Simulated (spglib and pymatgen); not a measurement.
# Zn8Cu5 in I-43m

Space group I-43m (No. 217); a = b = c = 8.7445 Å, α = β = γ = 90.00°

```json
[
 {"atom": "Zn", "site": "8c", "symmetry": ".3m", "x": "0.1095", "y": "0.1095", "z": "0.1095"},
 {"atom": "Zn", "site": "24g", "symmetry": "..m", "x": "0.0347", "y": "0.3135", "z": "0.3135"},
 {"atom": "Cu", "site": "8c", "symmetry": ".3m", "x": "0.3276", "y": "0.3276", "z": "0.3276"},
 {"atom": "Cu", "site": "12e", "symmetry": "2.mm", "x": "0.0000", "y": "0.0000", "z": "0.3557"}
]
```

Problem. Do the factor-group analysis of the Γ-point phonons.

Solution. Point group -43m, 26 atoms in the primitive cell, 78 modes. Γ = 5A1 + A2 + 6E + 8T1 + 12T2. Acoustic: T2. IR active: 11T2. Raman active: 5A1 + 6E + 11T2. Silent: A2 + 8T1. (Labels as in phonopy's character tables, standard setting.)

The structure is the DFT-relaxed one (GGA, GGA+U or r2SCAN) of Materials Project entry mp-1368. (spglib and pymatgen; tolerance 0.01 Å.)
